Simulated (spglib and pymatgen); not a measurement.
Film: ScFe2, Fd-3m, origin choice 1 (No. 227), a = b = c = 7.0376 Å, α = β = γ = 90.00°.

Substrate: InP, F-43m (No. 216), a = b = c = 5.9039 Å, α = β = γ = 90.00°; face (001).

Q: Find a small coincidence cell for low-index faces of ScFe2 on InP (001), and its misfit.

A: Several could match; the one computed here: lattice matching after Zur and McGill, cells up to 250 Å², about 3 % in length and 1 % in angle, strain as put on the film; geometry alone, chemistry at the interface ignored.

```csv
film face,film meshes,substrate meshes,area (Å²),side 1 (Å),side 2 (Å),angle (°),strain 1 (%),strain 2 (%)
(001),9,13,226.6,15.05,15.05,90.0,+0.8,+0.8
(110),none,–,–,–,–,–,–,–
(111),none,–,–,–,–,–,–,–
(211),none,–,–,–,–,–,–,–
```

InP: Structure: Materials Project mp-20351, relaxed with DFT.

The structure is the DFT-relaxed one (GGA, GGA+U or r2SCAN) of Materials Project entry mp-540. Worked out with spglib and pymatgen to 0.01 Å.
